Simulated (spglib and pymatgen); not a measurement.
Space group C2/c (No. 15); a = 9.964 Å, b = 9.098 Å, c = 5.325 Å, α = γ = 90.00°, β = 106.32°

```tsv
atom	site	symmetry	x	y	z
Ca	4e	2	0.0000	0.7027	0.2500
Zn	4e	2	0.0000	0.0960	0.2500
Si	8f	1	0.2138	0.4079	0.2693
O	8f	1	0.1511	0.5175	0.0029
O	8f	1	0.1387	0.2530	0.1766
O	8f	1	0.1164	0.0895	0.6439
```

Task: Do the factor-group analysis of the Γ-point phonons.

Result: Point group 2/m, 20 atoms in the primitive cell, 60 modes. Γ = 14Ag + 16Bg + 14Au + 16Bu. Acoustic: Au + 2Bu. IR active: 13Au + 14Bu. Raman active: 14Ag + 16Bg. Silent: none. (Labels as in phonopy's character tables, standard setting.)

The structure is the DFT-relaxed one (GGA, GGA+U or r2SCAN) of Materials Project entry mp-6693. By spglib and pymatgen, symprec 0.01 Å.
